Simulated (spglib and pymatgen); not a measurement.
# MoPRu in Pnma

Space group Pnma (No. 62); a = 6.0075 Å, b = 3.8747 Å, c = 6.9392 Å, α = 90.00°, β = 90.00°, γ = 90.00°

```tsv
atom	site	symmetry	x	y	z
Mo	4c	.m.	0.0257	0.2500	0.6693
P	4c	.m.	0.2552	0.2500	0.3839
Ru	4c	.m.	0.1400	0.2500	0.0692
```

Problem. What layers does a cut along (110) meet, and what is the surface unit cell?

Solution. Surface mesh 6.939 Å × 7.149 Å, angle 90.0°, area 49.61 Å². The stacking repeats (up to a lateral shift) every 3.256 Å. Layers (atoms within 0.1 Å grouped), per mesh:

```
layer  height (Å)  atoms  gap to next (Å)
-----  ----------  -----  ---------------
1            0.00     Mo             0.17
2            0.17     Mo             0.37
3            0.54     Ru             0.36
4            0.90     P2             0.36
5            1.26     Ru             0.37
6            1.63     Mo             0.17
7            1.80     Mo             0.37
8            2.17     Ru             0.36
9            2.53     P2             0.36
10           2.88     Ru             0.37
```

Structure: Materials Project mp-22451, relaxed with DFT. Worked out with spglib and pymatgen to 0.01 Å.
